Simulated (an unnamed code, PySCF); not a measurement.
Dissociation curve of N₂, singlet.

Levels: RKS-PBE = restricted PBE/cc-pVTZ (PySCF); UKS-PBE = unrestricted PBE/cc-pVTZ run with PySCF; RKS-TPSSh = restricted TPSSh/cc-pVTZ run with PySCF 2.14.0; MRCISD+Q = FIC MRCISD+Q on CASSCF(10,8)/cc-pVTZ, frozen core run with the unnamed code.

Energies relative to the lowest point of each curve near equilibrium, in kJ/mol; the last columns give the difference from MRCISD+Q:

```json
[
 {"R / Å": "0.88", "RKS-PBE": "607.6", "UKS-PBE": "607.6", "RKS-TPSSh": "583.3", "MRCISD+Q": "614.2", "RKS-PBE − MRCISD+Q": "-6.6", "UKS-PBE − MRCISD+Q": "-6.6", "RKS-TPSSh − MRCISD+Q": "-30.9"},
 {"R / Å": "0.93", "RKS-PBE": "319.7", "UKS-PBE": "319.7", "RKS-TPSSh": "300.8", "MRCISD+Q": "323.6", "RKS-PBE − MRCISD+Q": "-4.0", "UKS-PBE − MRCISD+Q": "-4.0", "RKS-TPSSh − MRCISD+Q": "-22.8"},
 {"R / Å": "0.98", "RKS-PBE": "141.9", "UKS-PBE": "141.9", "RKS-TPSSh": "128.6", "MRCISD+Q": "144.3", "RKS-PBE − MRCISD+Q": "-2.3", "UKS-PBE − MRCISD+Q": "-2.3", "RKS-TPSSh − MRCISD+Q": "-15.7"},
 {"R / Å": "1.03", "RKS-PBE": "44.2", "UKS-PBE": "44.2", "RKS-TPSSh": "36.3", "MRCISD+Q": "45.4", "RKS-PBE − MRCISD+Q": "-1.2", "UKS-PBE − MRCISD+Q": "-1.2", "RKS-TPSSh − MRCISD+Q": "-9.0"},
 {"R / Å": "1.07", "RKS-PBE": "8.2", "UKS-PBE": "8.2", "RKS-TPSSh": "4.8", "MRCISD+Q": "8.7", "RKS-PBE − MRCISD+Q": "-0.5", "UKS-PBE − MRCISD+Q": "-0.5", "RKS-TPSSh − MRCISD+Q": "-3.9"},
 {"R / Å": "1.09", "RKS-PBE": "1.2", "UKS-PBE": "1.2", "RKS-TPSSh": "0.1", "MRCISD+Q": "1.4", "RKS-PBE − MRCISD+Q": "-0.2", "UKS-PBE − MRCISD+Q": "-0.2", "RKS-TPSSh − MRCISD+Q": "-1.3"},
 {"R / Å": "1.10", "RKS-PBE": "0.0", "UKS-PBE": "0.0", "RKS-TPSSh": "0.0", "MRCISD+Q": "0.0", "RKS-PBE − MRCISD+Q": "0.0", "UKS-PBE − MRCISD+Q": "0.0", "RKS-TPSSh − MRCISD+Q": "0.0"},
 {"R / Å": "1.16", "RKS-PBE": "19.2", "UKS-PBE": "19.2", "RKS-TPSSh": "26.0", "MRCISD+Q": "18.0", "RKS-PBE − MRCISD+Q": "1.3", "UKS-PBE − MRCISD+Q": "1.3", "RKS-TPSSh − MRCISD+Q": "8.1"},
 {"R / Å": "1.20", "RKS-PBE": "51.1", "UKS-PBE": "51.1", "RKS-TPSSh": "62.5", "MRCISD+Q": "48.7", "RKS-PBE − MRCISD+Q": "2.4", "UKS-PBE − MRCISD+Q": "2.4", "RKS-TPSSh − MRCISD+Q": "13.8"},
 {"R / Å": "1.29", "RKS-PBE": "156.4", "UKS-PBE": "156.4", "RKS-TPSSh": "178.1", "MRCISD+Q": "149.8", "RKS-PBE − MRCISD+Q": "6.6", "UKS-PBE − MRCISD+Q": "6.6", "RKS-TPSSh − MRCISD+Q": "28.2"},
 {"R / Å": "1.34", "RKS-PBE": "226.1", "UKS-PBE": "226.1", "RKS-TPSSh": "253.4", "MRCISD+Q": "216.0", "RKS-PBE − MRCISD+Q": "10.1", "UKS-PBE − MRCISD+Q": "10.1", "RKS-TPSSh − MRCISD+Q": "37.4"},
 {"R / Å": "1.46", "RKS-PBE": "402.7", "UKS-PBE": "402.7", "RKS-TPSSh": "443.2", "MRCISD+Q": "379.3", "RKS-PBE − MRCISD+Q": "23.4", "UKS-PBE − MRCISD+Q": "23.4", "RKS-TPSSh − MRCISD+Q": "64.0"},
 {"R / Å": "1.64", "RKS-PBE": "654.0", "UKS-PBE": "639.3", "RKS-TPSSh": "712.7", "MRCISD+Q": "593.8", "RKS-PBE − MRCISD+Q": "60.2", "UKS-PBE − MRCISD+Q": "45.5", "RKS-TPSSh − MRCISD+Q": "118.9"},
 {"R / Å": "1.79", "RKS-PBE": "834.3", "UKS-PBE": "768.9", "RKS-TPSSh": "906.3", "MRCISD+Q": "724.0", "RKS-PBE − MRCISD+Q": "110.3", "UKS-PBE − MRCISD+Q": "44.9", "RKS-TPSSh − MRCISD+Q": "182.3"},
 {"R / Å": "1.98", "RKS-PBE": "1021.6", "UKS-PBE": "875.3", "RKS-TPSSh": "1108.8", "MRCISD+Q": "823.5", "RKS-PBE − MRCISD+Q": "198.1", "UKS-PBE − MRCISD+Q": "51.7", "RKS-TPSSh − MRCISD+Q": "285.2"},
 {"R / Å": "2.21", "RKS-PBE": "1193.9", "UKS-PBE": "947.3", "RKS-TPSSh": "1297.5", "MRCISD+Q": "875.1", "RKS-PBE − MRCISD+Q": "318.9", "UKS-PBE − MRCISD+Q": "72.3", "RKS-TPSSh − MRCISD+Q": "422.4"},
 {"R / Å": "2.40", "RKS-PBE": "1300.1", "UKS-PBE": "977.8", "RKS-TPSSh": "1415.5", "MRCISD+Q": "890.5", "RKS-PBE − MRCISD+Q": "409.5", "UKS-PBE − MRCISD+Q": "87.2", "RKS-TPSSh − MRCISD+Q": "525.0"},
 {"R / Å": "2.63", "RKS-PBE": "1395.2", "UKS-PBE": "996.7", "RKS-TPSSh": "1522.9", "MRCISD+Q": "897.8", "RKS-PBE − MRCISD+Q": "497.5", "UKS-PBE − MRCISD+Q": "99.0", "RKS-TPSSh − MRCISD+Q": "625.1"},
 {"R / Å": "2.95", "RKS-PBE": "1483.9", "UKS-PBE": "1008.4", "RKS-TPSSh": "1624.8", "MRCISD+Q": "901.4", "RKS-PBE − MRCISD+Q": "582.5", "UKS-PBE − MRCISD+Q": "107.0", "RKS-TPSSh − MRCISD+Q": "723.5"},
 {"R / Å": "3.21", "RKS-PBE": "1530.5", "UKS-PBE": "1012.5", "RKS-TPSSh": "1679.5", "MRCISD+Q": "902.6", "RKS-PBE − MRCISD+Q": "627.9", "UKS-PBE − MRCISD+Q": "109.9", "RKS-TPSSh − MRCISD+Q": "776.9"},
 {"R / Å": "3.78", "RKS-PBE": "1586.9", "UKS-PBE": "1016.0", "RKS-TPSSh": "1747.9", "MRCISD+Q": "903.7", "RKS-PBE − MRCISD+Q": "683.1", "UKS-PBE − MRCISD+Q": "112.3", "RKS-TPSSh − MRCISD+Q": "844.1"},
 {"R / Å": "4.39", "RKS-PBE": "1612.0", "UKS-PBE": "1017.2", "RKS-TPSSh": "1781.0", "MRCISD+Q": "904.2", "RKS-PBE − MRCISD+Q": "707.8", "UKS-PBE − MRCISD+Q": "113.0", "RKS-TPSSh − MRCISD+Q": "876.9"}
]
```

RKS-PBE is furthest from MRCISD+Q at 4.39 (707.8 kJ/mol, above); its mean absolute difference over the points is 193.4 kJ/mol.

UKS-PBE is furthest from MRCISD+Q at 4.39 (113.0 kJ/mol, above); its mean absolute difference over the points is 41.0 kJ/mol.

RKS-TPSSh is furthest from MRCISD+Q at 4.39 (876.9 kJ/mol, above); its mean absolute difference over the points is 255.2 kJ/mol.

The restricted form behind RKS-PBE, RKS-TPSSh keeps the bonding electrons paired and can't separate into open-shell fragments. The unrestricted solution behind UKS-PBE changes between 1.64 and 1.79 Å and between 1.79 and 1.98 Å and between 1.98 and 2.21 Å, which can leave a kink. The unrestricted determinant behind UKS-PBE is spin-contaminated at 1.64 to 4.39 Å (<S²> up to 3.0, against 0.00 for a pure singlet).
